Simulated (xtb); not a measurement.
pentachlorodisilane (Cl₅HSi₂), SMILES [Si]([SiH](Cl)Cl)(Cl)(Cl)Cl. All values are semi-empirical tight-binding results from xtb (GFN2-xTB unless named), good for trends rather than for accurate numbers. Geometry optimised at GFN2-xTB. Other conformers were not sampled.

Computed properties:
```
Item                                             Value
--------------------------------------  --------------
point group as xtb finds it                         Cs
orbital gap                                    4.61 eV
dipole moment                                   1.01 D
zero-point energy                        10.5 kcal/mol
G − E(el) at 298.15 K (modified RRHO)   -14.5 kcal/mol
static polarisability (D4 model)           122.3 bohr³
solvation energy, GFN2-xTB/ALPB(water)   -2.1 kcal/mol
solvation energy, GFN2-xTB/ALPB(dmso)    -8.0 kcal/mol
```
